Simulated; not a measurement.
One thermal frame of composition TiAl, cell Ti24Al24, brought to this temperature after a much hotter stage [in the run: it was liquid; mean temperature 1866 K (target 1870 K); density 3.33 g/cm³, volume +10 % from the start cell's], 1870 K, computed (plane waves, PAW) at several levels on the same positions and k-sampling (one point, (1/4, 1/4, 1/4)); no spin polarisation or spin-orbit coupling.

The frame comes from MD with PBE. The base level is PBE (cutoff 420 eV), whose static pressure on this k-sampling is -0.7 GPa. On the run's last frame a denser k-mesh moved the forces by 0.034 eV/Å rms, the static pressure by 0.00 GPa and the free energy by -2 meV/atom, which is about how far such values are converged. That check is the base level's. Differences between levels on one k-sampling err less than the absolute values. Cutoffs of the other levels: 500 eV for r2SCAN, the files' default (420 eV for most) otherwise. Volume per atom 18.66 Å³.

```
level   static pressure less the base's (GPa)  rms force change from the base (eV/Å)                            cost
------  -------------------------------------  -------------------------------------  ------------------------------
PBE                                         0                                      0                          (base)
r2SCAN                                   -1.3                                   0.05     very roughly 4 core-minutes
PBEsol                                   -2.6                                   0.05         roughly 40 core-seconds
LDA                                      -5.3                                   0.13  around 30 core-seconds (rough)
```

The program is a quantum-chemistry and plane-wave code.
